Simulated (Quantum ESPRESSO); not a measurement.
pw.x input (Quantum ESPRESSO 7.5; PBE, PseudoDojo stringent norm-conserving files, scalar-relativistic):

```
&CONTROL
  calculation = 'scf'
  pseudo_dir = './pseudo'
  outdir = './out'
  tprnfor = .true.
  tstress = .true.
/
&SYSTEM
  ibrav = 0
  nat = 4
  ntyp = 4
  ecutwfc = 124.0
  ecutrho = 496.0
  occupations = 'smearing'
  smearing = 'fd'
  degauss = 0.002
  nbnd = 32
/
&ELECTRONS
  conv_thr = 4e-10
/
ATOMIC_SPECIES
H 1.0080 H.upf
Ca 40.0780 Ca.upf
Ga 69.7230 Ga.upf
Ge 72.6300 Ge.upf
CELL_PARAMETERS angstrom
  4.105352443753   0.000000000000   0.000000000000
 -2.052676221877   3.555339507779   0.000000000000
  0.000000000000   0.000000000000   4.638861516000
ATOMIC_POSITIONS crystal
H   0.000000000000   0.000000000000   0.936905808500
Ca   0.333333333333   0.666666666667   0.996992695000
Ga   0.000000000000   0.000000000000   0.562376244200
Ge   0.666666666667   0.333333333333   0.422525252300
K_POINTS automatic
9 9 6 0 0 0
```

End of the output:

```

[...]
     the Fermi energy is    10.7381 ev
!    total energy              =   -1134.66453960 Ry
     estimated scf accuracy    <          1.5E-10 Ry
     smearing contrib. (-TS)   =      -0.00000032 Ry
     internal energy E=F+TS    =   -1134.66453929 Ry
     The total energy is F=E-TS. E is the sum of the following terms:
     one-electron contribution =   -1015.83961599 Ry
     hartree contribution      =     504.36235328 Ry
     xc contribution           =    -122.31928567 Ry
     ewald contribution        =    -500.86799091 Ry
     convergence has been achieved in   9 iterations
     Forces acting on atoms (cartesian axes, Ry/au):
     atom    1 type  1   force =     0.00000000    0.00000000   -0.00041484
     atom    2 type  2   force =     0.00000000    0.00000000   -0.00035363
     atom    3 type  3   force =     0.00000000    0.00000000    0.00167288
     atom    4 type  4   force =     0.00000000    0.00000000   -0.00090440
     Total force =     0.001978     Total SCF correction =     0.000071
     Computing stress (Cartesian axis) and pressure
          total   stress  (Ry/bohr**3)                   (kbar)     P=       28.83
   0.00019871   0.00000000   0.00000000           29.23        0.00        0.00
   0.00000000   0.00019871   0.00000000            0.00       29.23        0.00
   0.00000000   0.00000000   0.00019054            0.00        0.00       28.03
```
In a gapped system the printed Fermi energy is only some level inside the gap.

Spin-orbit coupling is not included.

Geometry relaxed with PBEsol.
